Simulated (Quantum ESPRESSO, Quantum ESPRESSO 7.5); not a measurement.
# NaCdBr3 (cubic perovskite type): gap and tunnelling decay against the lattice constant

Aim: the equilibrium lattice constant of NaCdBr3 (cubic perovskite type), and how gap and tunnelling decay along [001] change around it.

Main program and level: Quantum ESPRESSO 7.5; plane-wave DFT, PBE, GBRV ultrasoft pseudopotentials.

This is a report of a sequence of runs, with most program output left out.

The structure was built from a prototype and need not be the compound's stable phase.

### Step 1. Set-up

It takes space group Pm-3m (No. 221, cubic). The conventional cell has a = 5.203 Å, b = 5.203 Å, c = 5.203 Å, α = 90.00°, β = 90.00°, γ = 90.00°. Na has 12 Br at 3.68 Å nearest. Br has 2 Cd at 2.60 Å and 4 Na at 3.68 Å nearest. Cd has 6 Br at 2.60 Å nearest. Farther neighbours and most contacts between anions are not listed.

### Step 2. SCF with pw.x, a = 5.203 Å

pwcond needs a cell whose third axis lies along the current and stands perpendicular to the other two.

Input file a0.scf.in:

```
&control
  prefix = 'a0.scf'
  outdir = './out'
  pseudo_dir = './pseudo'
  calculation = 'scf'
  tprnfor = .true.
/
&system
  ibrav = 0
  nat = 5
  ntyp = 3
  ecutwfc = 40
  ecutrho = 200
  occupations = 'fixed'
  nbnd = 25
/
&electrons
  conv_thr = 1e-09
  mixing_beta = 0.6
  electron_maxstep = 120
/
ATOMIC_SPECIES
  Na  22.9898  na_pbe_v1.5.uspp.F.UPF
  Br  79.9040  br_pbe_v1.4.uspp.F.UPF
  Cd  112.4140  cd_pbe_v1.uspp.F.UPF
CELL_PARAMETERS angstrom
  5.20300000000000 0.00000000000000 0.00000000000000
  0.00000000000000 5.20300000000000 0.00000000000000
  0.00000000000000 0.00000000000000 5.20300000000000
ATOMIC_POSITIONS crystal
  Na  0.000000000000 0.000000000000 0.000000000000
  Br  0.500000000000 0.500000000000 0.000000000000
  Cd  0.500000000000 0.500000000000 0.500000000000
  Br  0.500000000000 0.000000000000 0.500000000000
  Br  0.000000000000 0.500000000000 0.500000000000
K_POINTS automatic
  6 6 6 0 0 0
```

Started as:

```sh
$ OMP_NUM_THREADS=1 mpirun -n 4 pw.x -nk 4 -in a0.scf.in > a0.scf.out
```

Run time: 7.1 s. Hardware: 4 MPI ranks of Intel Xeon 6975P-C (Granite Rapids), shared host; peak memory 0.49 GiB; 27 s of CPU time.

Read from the output:

```
free energy                          : -4774.6264 eV
valence top, on the run's zero       : 3.684 eV
conduction bottom, on the run's zero : 4.581 eV
gap by band count                    : 0.8974 eV
```

### Step 3. Complex band structure, a = 5.203 Å

ikind = 0 solves one period of the crystal for all kz, real and complex, at each energy and k across. ewind and epsproj trim the two-dimensional plane-wave basis; nz1 sets the subslabs.

Input file a0.cbs.in:

```
&inputcond
  outdir = './out'
  prefixl = 'a0.scf'
  band_file = 'a0.cbs'
  ikind = 0
  ewind = 4.0
  epsproj = 1e-05
  nz1 = 7
  energy0 = 5.98
  denergy = -0.23
/
3
  0.00000000 0.00000000 1.00000000
  0.50000000 0.00000000 1.00000000
  0.50000000 0.50000000 1.00000000
31
```

Started as:

```sh
$ OMP_NUM_THREADS=1 mpirun -n 4 pwcond.x -in a0.cbs.in > a0.cbs.out
```

Run time: 4.3 min. Hardware: 4 MPI ranks; peak memory 0.5 GiB; 17 min of CPU time.

This step gave:

```
peak of the smallest κ at (1/2, 0)   : 0.454 Å⁻¹
peak of the smallest κ at (1/2, 1/2) : 0.272 Å⁻¹
```

K across = (0, 0) in the cell's reciprocal vectors; values within 0.0025 1/Å of each other count once, columns are sorted by size at each energy, a dash where no further value was kept. The Im kz of the slowest decaying states by energy, zero at the highest filled level of the SCF mesh:

```
energy (eV)  decay 1 (Å⁻¹)  decay 2 (Å⁻¹)  decay 3 (Å⁻¹)
      -0.92          0.099          0.273          0.381
      -0.69          0.144          0.385          0.439
      -0.46          0.165          0.453          0.477
      -0.23          0.172          0.463          0.503
       0.00          0.169          0.449          0.523
       0.23          0.157          0.434          0.538
       0.46          0.134          0.419          0.548
       0.69          0.097          0.403          0.555
       0.92          0.385          0.559          0.641
       1.15          0.366          0.561          0.657
       1.38          0.345          0.561           0.67
       1.61           0.32           0.56          0.682
       1.84          0.292          0.557          0.691
       2.07          0.258          0.552          0.698
       2.30          0.216          0.547          0.704
       2.53          0.159           0.54          0.708
       2.76          0.049          0.531          0.711
       2.99          0.522          0.713          0.894
       3.22          0.511          0.713          0.866
       3.45          0.499          0.712          0.839
       3.68          0.486          0.709          0.811
       3.91          0.471          0.706          0.782
       4.14          0.455            0.7          0.752
       4.37          0.029          0.438          0.694
       4.60          0.051          0.418          0.686
       4.83          0.052          0.397          0.657
       5.06          0.057          0.077          0.374
       5.29           0.11          0.348          0.587
       5.52          0.126          0.318          0.549
       5.75          0.134          0.285          0.507
       5.98          0.138          0.245           0.46
```

K across = (1/2, 0) in the cell's reciprocal vectors; values within 0.0025 1/Å of each other count once, columns are sorted by size at each energy, a dash where no further value was kept. Im kz of the slowest decaying states against energy, zero at the highest filled level of the SCF mesh:

```
energy (eV)  decay 1 (Å⁻¹)  decay 2 (Å⁻¹)  decay 3 (Å⁻¹)
      -0.92          0.291          0.353          0.751
      -0.69          0.391          0.405          0.769
      -0.23          0.194           0.46           0.51
       0.00          0.041          0.272          0.475
       0.46            0.2          0.364          0.493
       0.69           0.24          0.395          0.497
       1.15          0.301          0.438          0.497
       1.38          0.328          0.453          0.494
       1.61          0.352          0.465           0.49
       2.07          0.401          0.475          0.481
       2.30          0.427          0.465          0.485
       2.76          0.441          0.487          0.612
       2.99          0.426          0.486          0.523
       3.45           0.39          0.477          0.525
       3.68          0.368          0.426          0.471
       3.91           0.32          0.346          0.461
       4.37          0.284          0.347          0.455
       4.60          0.238          0.244          0.439
       5.06          0.116          0.304          0.496
       5.29          0.324          0.353          0.457
       5.75          0.265          0.361          0.381
       5.98          0.218          0.298          0.379
```

K across = (1/2, 1/2) in the cell's reciprocal vectors; values within 0.0025 1/Å of each other count once, columns are sorted by size at each energy, a dash where no further value was kept. The Im kz of the slowest decaying states by energy, zero at the highest filled level of the SCF mesh:

```
energy (eV)  decay 1 (Å⁻¹)  decay 2 (Å⁻¹)  decay 3 (Å⁻¹)
      -0.92          0.637          0.868          0.973
      -0.69          0.636          0.838          0.861
      -0.23          0.174          0.625          0.752
       0.00           0.01          0.249          0.615
       0.46          0.146          0.335           0.59
       0.69          0.174          0.363          0.574
       1.15          0.215          0.401          0.537
       1.38           0.23          0.413          0.515
       1.61          0.242          0.422           0.49
       2.07           0.26          0.431          0.742
       2.30          0.266          0.397          0.432
       2.76          0.272          0.311          0.426
       2.99          0.254          0.273           0.42
       3.45          0.268          0.399          0.649
       3.68          0.262          0.384           0.63
       3.91          0.254          0.367          0.611
       4.37          0.226          0.318          0.569
       4.60          0.205          0.285          0.546
       5.06          0.052          0.133           0.18
       5.29          0.041          0.055          0.095
       5.75          0.113          0.399          0.564
       5.98          0.104          0.359          0.491
```

### Step 4. Self-consistent run, a = 5.369 Å

a1.scf.in, as its differences from the input of step 2:

```diff
@@ -1,3 +1,3 @@
 &control
-  prefix = 'a0.scf'
+  prefix = 'a1.scf'
   outdir = './out'
@@ -26,5 +26,5 @@
 CELL_PARAMETERS angstrom
-  5.20300000000000 0.00000000000000 0.00000000000000
-  0.00000000000000 5.20300000000000 0.00000000000000
-  0.00000000000000 0.00000000000000 5.20300000000000
+  5.36900000000000 0.00000000000000 0.00000000000000
+  0.00000000000000 5.36900000000000 0.00000000000000
+  0.00000000000000 0.00000000000000 5.36900000000000
 ATOMIC_POSITIONS crystal
```

Started as:

```sh
$ OMP_NUM_THREADS=1 mpirun -n 4 pw.x -nk 4 -in a1.scf.in > a1.scf.out
```

The job ended after 9.1 s (4 MPI ranks; peak memory 0.57 GiB; 35 s of CPU time).

Numbers from this step:

| Item | Value |
| --- | --- |
| free energy | -4775.0384 eV |
| valence top, on the run's zero | 2.548 eV |
| conduction bottom, on the run's zero | 3.399 eV |
| gap by band count | 0.8516 eV |

### Step 5. Complex bands with pwcond.x, a = 5.369 Å

a1.cbs.in, as its differences from the input of step 3:

```diff
@@ -2,4 +2,4 @@
   outdir = './out'
-  prefixl = 'a0.scf'
-  band_file = 'a0.cbs'
+  prefixl = 'a1.scf'
+  band_file = 'a1.cbs'
   ikind = 0
```

Started as:

```sh
$ OMP_NUM_THREADS=1 mpirun -n 4 pwcond.x -in a1.cbs.in > a1.cbs.out
```

It took 7 min on 4 MPI ranks; peak memory 0.68 GiB.

Numbers from this step:

* peak of the smallest κ at the zone centre: 0.148 Å⁻¹
* energy of the peak at the zone centre: 0 eV
* peak of the smallest κ at (1/2, 0): 0.486 Å⁻¹
* peak of the smallest κ at (1/2, 1/2): 0.298 Å⁻¹

K across = (0, 0) in the cell's reciprocal vectors; values within 0.0025 1/Å of each other count once, columns are sorted by size at each energy, a dash where no further value was kept. The Im kz of the slowest decaying states by energy, zero at the highest filled level of the SCF mesh:

```
energy (eV)  decay 1 (Å⁻¹)  decay 2 (Å⁻¹)  decay 3 (Å⁻¹)
      -0.92          0.126          0.193          0.446
      -0.69          0.062          0.194          0.346
      -0.46          0.122          0.356          0.428
      -0.23          0.143          0.436          0.477
       0.00          0.148           0.47          0.493
       0.23           0.14          0.459          0.533
       0.46           0.12          0.447           0.55
       0.69          0.081          0.434          0.562
       0.92           0.42           0.57          0.624
       1.15          0.404          0.575          0.645
       1.38          0.385          0.578          0.662
       1.61          0.364          0.579          0.677
       1.84           0.34          0.577           0.69
       2.07          0.311          0.575            0.7
       2.30          0.277           0.57          0.709
       2.76          0.176          0.558          0.722
       2.99          0.074           0.55          0.727
       3.22           0.54           0.73          0.894
       3.45          0.529          0.732          0.868
       3.68          0.517          0.734          0.841
       3.91          0.504          0.734          0.814
       4.14          0.059           0.49          0.733
       4.37          0.087          0.474          0.731
       4.60          0.103          0.456          0.728
       4.83          0.027          0.114          0.437
       5.06          0.061          0.125          0.416
       5.29          0.045          0.136          0.393
       5.52          0.143          0.368          0.603
       5.75          0.146          0.339          0.568
       5.98          0.145          0.307           0.53
```

### Step 6. Ground state, a = 5.535 Å

a2.scf.in, as its differences from the input of step 4:

```diff
@@ -1,3 +1,3 @@
 &control
-  prefix = 'a1.scf'
+  prefix = 'a2.scf'
   outdir = './out'
@@ -26,5 +26,5 @@
 CELL_PARAMETERS angstrom
-  5.36900000000000 0.00000000000000 0.00000000000000
-  0.00000000000000 5.36900000000000 0.00000000000000
-  0.00000000000000 0.00000000000000 5.36900000000000
+  5.53500000000000 0.00000000000000 0.00000000000000
+  0.00000000000000 5.53500000000000 0.00000000000000
+  0.00000000000000 0.00000000000000 5.53500000000000
 ATOMIC_POSITIONS crystal
```

Started as:

```sh
$ OMP_NUM_THREADS=1 mpirun -n 4 pw.x -nk 4 -in a2.scf.in > a2.scf.out
```

It took 10 s on 4 MPI ranks; peak memory 0.51 GiB.

Read from the output:

```
free energy                          : -4775.1466 eV
valence top, on the run's zero       : 1.584 eV
conduction bottom, on the run's zero : 2.355 eV
gap by band count                    : 0.7710 eV
```

The run needed 9 iterations to bring the estimated error under 1e-09 Ry.

### Step 7. Complex band structure, a = 5.535 Å

a2.cbs.in, as its differences from the input of step 5:

```diff
@@ -2,4 +2,4 @@
   outdir = './out'
-  prefixl = 'a1.scf'
-  band_file = 'a1.cbs'
+  prefixl = 'a2.scf'
+  band_file = 'a2.cbs'
   ikind = 0
```

Started as:

```sh
$ OMP_NUM_THREADS=1 mpirun -n 4 pwcond.x -in a2.cbs.in > a2.cbs.out
```

The job ended after 7.5 min (4 MPI ranks; peak memory 0.72 GiB).

Read from the output:

```
peak of the smallest κ at the zone centre : 0.125 Å⁻¹
peak of the smallest κ at (1/2, 0)        : 0.504 Å⁻¹
peak of the smallest κ at (1/2, 1/2)      : 0.33 Å⁻¹
```

K across = (0, 0) in the cell's reciprocal vectors; values within 0.0025 1/Å of each other count once, columns are sorted by size at each energy, a dash where no further value was kept. Im kz of the slowest decaying states against energy, zero at the highest filled level of the SCF mesh:

```
energy (eV)  decay 1 (Å⁻¹)  decay 2 (Å⁻¹)  decay 3 (Å⁻¹)
      -0.92          0.149          0.298          0.499
      -0.69          0.494          0.608           1.28
      -0.46          0.047          0.162          0.326
      -0.23          0.109          0.352           0.43
       0.00          0.125          0.438          0.478
       0.23          0.122          0.472          0.497
       0.46          0.102          0.464          0.543
       0.69          0.056          0.455          0.565
       0.92          0.444          0.577          0.609
       1.15          0.431          0.586          0.634
       1.38          0.416          0.591          0.656
       1.61          0.398          0.594          0.674
       1.84          0.376          0.594           0.69
       2.07          0.351          0.593          0.703
       2.30          0.321           0.59          0.715
       2.76          0.239           0.58          0.734
       2.99          0.177          0.572          0.742
       3.22          0.057          0.564          0.748
       3.45          0.554          0.754          0.886
       3.68          0.037          0.543          0.759
       3.91          0.086          0.531          0.764
       4.14           0.11          0.517          0.769
       4.37          0.127          0.502          0.775
       4.60          0.138          0.486          0.753
       4.83          0.031          0.145          0.468
       5.06          0.071          0.151          0.449
       5.29          0.071          0.154          0.427
       5.52          0.035          0.155          0.404
       5.75          0.154          0.378          0.604
       5.98          0.149          0.348          0.571
```

K across = (1/2, 0) in the cell's reciprocal vectors; values within 0.0025 1/Å of each other count once, columns are sorted by size at each energy, a dash where no further value was kept. Im kz of the slowest decaying states against energy, zero at the highest filled level of the SCF mesh:

```
energy (eV)  decay 1 (Å⁻¹)  decay 2 (Å⁻¹)  decay 3 (Å⁻¹)
      -0.92          0.167          0.221          0.436
      -0.69          0.202          0.571          0.664
      -0.46          0.196          0.278          0.712
      -0.23          0.354          0.386          0.747
       0.00          0.038          0.051          0.437
       0.23          0.171          0.235          0.469
       0.46          0.233          0.315           0.49
       0.69           0.28          0.369          0.504
       0.92           0.32          0.409          0.512
       1.15          0.357           0.44          0.517
       1.38          0.393          0.463          0.519
       1.61          0.431          0.481          0.517
       1.84          0.474          0.494          0.513
       2.07          0.504          0.526          0.704
       2.30          0.495           0.51          0.588
       2.53          0.477          0.514          0.643
       2.76          0.443          0.515          0.556
       2.99          0.379          0.507          0.513
       3.22          0.295           0.48          0.509
       3.45           0.19          0.458          0.503
       3.68          0.437          0.495          0.538
       3.91          0.415          0.484          0.499
       4.14           0.39          0.452          0.471
       4.37          0.362          0.388          0.455
       4.60          0.288          0.331          0.436
       4.83          0.293          0.415          0.539
       5.06          0.133          0.247          0.392
       5.29          0.186          0.334          0.417
       5.52           0.05          0.079          0.309
       5.75          0.061          0.261          0.453
       5.98          0.056          0.194          0.436
```

K across = (1/2, 1/2) in the cell's reciprocal vectors; values within 0.0025 1/Å of each other count once, columns are sorted by size at each energy, a dash where no further value was kept. Im kz of the slowest decaying states against energy, zero at the highest filled level of the SCF mesh:

```
energy (eV)  decay 1 (Å⁻¹)  decay 2 (Å⁻¹)  decay 3 (Å⁻¹)
      -0.92          0.057          0.602          0.898
      -0.69          0.623           0.89           1.08
      -0.23          0.641          0.836          0.844
       0.00          0.011          0.015          0.071
       0.46          0.166          0.291          0.634
       0.69          0.199          0.342          0.625
       1.15          0.246          0.406            0.6
       1.38          0.263          0.427          0.584
       1.61          0.278          0.443          0.566
       2.07          0.301          0.461          0.522
       2.30           0.31          0.465          0.496
       2.76          0.323          0.434          0.464
       2.99          0.327          0.396           0.46
       3.45          0.298          0.331          0.442
       3.68          0.228          0.331          0.429
       3.91          0.114          0.329          0.412
       4.37          0.319          0.367            0.6
       4.60          0.309          0.336          0.578
       5.06          0.046          0.244          0.273
       5.29          0.124          0.164          0.174
       5.75          0.168          0.258          0.437
       5.98           0.17          0.278            0.4
```

### Step 8. Ground state, a = 5.701 Å

a3.scf.in, as its differences from the input of step 6:

```diff
@@ -1,3 +1,3 @@
 &control
-  prefix = 'a2.scf'
+  prefix = 'a3.scf'
   outdir = './out'
@@ -26,5 +26,5 @@
 CELL_PARAMETERS angstrom
-  5.53500000000000 0.00000000000000 0.00000000000000
-  0.00000000000000 5.53500000000000 0.00000000000000
-  0.00000000000000 0.00000000000000 5.53500000000000
+  5.70100000000000 0.00000000000000 0.00000000000000
+  0.00000000000000 5.70100000000000 0.00000000000000
+  0.00000000000000 0.00000000000000 5.70100000000000
 ATOMIC_POSITIONS crystal
```

Started as:

```sh
$ OMP_NUM_THREADS=1 mpirun -n 4 pw.x -nk 4 -in a3.scf.in > a3.scf.out
```

It took 11 s on 4 MPI ranks; peak memory 0.5 GiB.

Read from the output:

```
free energy                          : -4775.0400 eV
valence top, on the run's zero       : 0.9047 eV
conduction bottom, on the run's zero : 1.439 eV
gap by band count                    : 0.5340 eV
```

### Step 9. Complex band structure, a = 5.701 Å

a3.cbs.in, as its differences from the input of step 7:

```diff
@@ -2,4 +2,4 @@
   outdir = './out'
-  prefixl = 'a2.scf'
-  band_file = 'a2.cbs'
+  prefixl = 'a3.scf'
+  band_file = 'a3.cbs'
   ikind = 0
```

Started as:

```sh
$ OMP_NUM_THREADS=1 mpirun -n 4 pwcond.x -in a3.cbs.in > a3.cbs.out
```

The job ended after 7 min (4 MPI ranks; peak memory 0.68 GiB; 28 min of CPU time).

The run finished, but its numbers are not taken as the system's. The fault: open channels inside the gap, a failure of the reduced basis.

[end of part 1 of 2]

[Logs are printed without paths, hosts, clocks, repeated set-up lines and the standing remarks that a program may print on its own settings, such as how far it seeks lower states.]

[Hosts, paths, dates, database ids (printed as entryN), source tags and the programs' standing remarks are cut or masked in the printed files.]

[Maps of the electrostatic potential energy from the unnamed code leave out the sawtooth potential of an applied field or a dipole correction, so their vacuum need not be flat; planar profiles and work functions include it.]
